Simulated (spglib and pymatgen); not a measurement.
Space group Fd-3m, origin choice 1 (No. 227); a = b = c = 11.5540 Å, α = β = γ = 90.00°

```json
[
 {"atom": "Yb", "site": "16c", "symmetry": ".-3m", "x": "0.1250", "y": "0.1250", "z": "0.1250"},
 {"atom": "Zn", "site": "8b", "symmetry": "-43m", "x": "0.5000", "y": "0.5000", "z": "0.5000"},
 {"atom": "Se", "site": "32e", "symmetry": ".3m", "x": "0.3763", "y": "0.3763", "z": "0.3763"}
]
```

Q: Treat the ions as point charges Yb +3, Zn +2, Se -2: what are the Madelung potentials and the lattice sum per formula unit?

A: Ewald energy -159.64 eV per Yb2ZnSe4 (-15403 kJ/mol). Potentials: Yb (16c) -22.16 V, Zn (8b) -22.33 V, Se (32e) 17.71 V (zero of potential: the cell average). This is the point-charge term alone, without repulsion, polarisation or covalency.

Coordinates from mp-1103525 of the Materials Project (computed, not measured). Analysis: spglib and pymatgen, 0.01 Å.
